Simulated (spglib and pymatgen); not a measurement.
**Na2MnAsCO7 in P2₁/m**

```cif
data_C2As2Mn2Na4O14
_chemical_formula_sum 'Na4 Mn2 As2 C2 O14'
_space_group_name_H-M_alt 'P21/m'
_space_group_IT_number 11
_space_group_name_Hall '-P 2yb'
_cell_length_a 5.39255
_cell_length_b 6.79488
_cell_length_c 9.14075
_cell_angle_alpha 90.000
_cell_angle_beta 92.185
_cell_angle_gamma 90.000
loop_
_atom_site_label
_atom_site_type_symbol
_atom_site_symmetry_multiplicity
_atom_site_Wyckoff_symbol
_atom_site_fract_x
_atom_site_fract_y
_atom_site_fract_z
_atom_site_occupancy
Na1 Na 4 f 0.76900 0.00000 0.22570 1
Mn1 Mn 2 e 0.22170 0.75000 0.34990 1
As1 As 2 e 0.29260 0.25000 0.42680 1
C1 C 2 e 0.28040 0.75000 0.07440 1
O1 O 2 e 0.72650 0.25000 0.06300 1
O2 O 2 e 0.07050 0.75000 0.14760 1
O3 O 2 e 0.47940 0.75000 0.15870 1
O4 O 4 f 0.20870 0.04870 0.32370 1
O5 O 2 e 0.16250 0.25000 0.59420 1
O6 O 2 e 0.61670 0.25000 0.45370 1
```

Task: Decompose the zone-centre vibrations into irreducible representations and say which are IR or Raman active.

Result: Point group 2/m, 24 atoms in the primitive cell, 72 modes. Γ = 22Ag + 14Bg + 14Au + 22Bu. Acoustic: Au + 2Bu. IR active: 13Au + 20Bu. Raman active: 22Ag + 14Bg. Silent: none. (Labels as in phonopy's character tables, standard setting.)

Task: Can this crystal be polar, piezoelectric or chiral, and how many independent tensor components has it?

Result: Point group: 2/m
Centre of inversion: yes
Chiral (Sohncke) group: no
Spontaneous polarisation: forbidden
Dielectric tensor: 4 independent; non-zero ε11, ε22, ε33, ε13
Piezoelectric tensor: all zero
Elastic tensor: 13 independent; non-zero C11, C12, C13, C15, C22, C23, C25, C33, C35, C44, C46, C55, C66

(Cartesian frame: b along y, a along x; Voigt indices.)

Coordinates from mp-773119 of the Materials Project (computed, not measured). By spglib and pymatgen, symprec 0.01 Å.
